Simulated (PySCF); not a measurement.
Gas-phase reaction: 4 BH2F → 2 B + 2 BHF2 + 3 H2

Method: PySCF energies (xtb for GFN2) plus ideal-gas RRHO corrections (1 bar). † marks an energy on the PBE0/def2-TZVP geometry and frequencies; other levels use their own. CCSD(T) freezes the core. Open shells (unrestricted): B (multiplicity 2); the rest are closed-shell singlets. GFN2 has no spin-polarisation term. Spin-orbit splitting is ignored; it lowers the true energy and changes the entropy of B. BH2F: computed as isolated molecules; such fragments, hydroxides, amides, oligomers or adducts are transient or little studied in the gas. CCSD(T) isn't extrapolated to the basis-set limit.

ωB97X-V/def2-TZVP† gives ΔH°(298 K) = 943 kJ.

### Question
What do CCSD(T)/def2-SVP†, GFN2-xTB, PBE0/def2-TZVP give?

### Answer
CCSD(T)/def2-SVP†: 898 kJ; GFN2-xTB: 1619 kJ; PBE0/def2-TZVP: 954 kJ. For scale, ΔH°(298 K) is 943 kJ at this level, 936 kJ at ωB97M-V/def2-TZVP†, and runs from 806 to 1619 kJ over the 20 levels computed.
